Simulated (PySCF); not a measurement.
Gas-phase reaction: GeF2 + H2 → GeH2 + 2 F

Computed with PySCF and rigid-rotor harmonic-oscillator thermochemistry at 1 bar. † marks an energy on the PBE0/def2-TZVP geometry and frequencies; other levels use their own. MP2 freezes the core. Open shells (unrestricted): F (multiplicity 2); the rest are closed-shell singlets. Spin-orbit splitting is ignored; it lowers the true energy and changes the entropy of F. Ge: all electrons, no relativistic terms. GeH2: computed as isolated molecules; such fragments, hydroxides, amides, oligomers or adducts are transient or little studied in the gas. MP2 isn't extrapolated to the basis-set limit.

PBE0/def2-TZVP gives ΔH°(298 K) = 908 kJ.

What do LDA/def2-TZVP†, MP2/def2-TZVPP†, r2SCAN/def2-TZVP† give?

LDA/def2-TZVP†: 1096 kJ; MP2/def2-TZVPP†: 976 kJ; r2SCAN/def2-TZVP†: 939 kJ. For scale, ΔH°(298 K) is 908 kJ at this level, 932 kJ at ωB97M-V/def2-TZVP†, and runs from 617 to 1096 kJ over the 20 levels computed († marks an energy on the PBE0/def2-TZVP geometry).
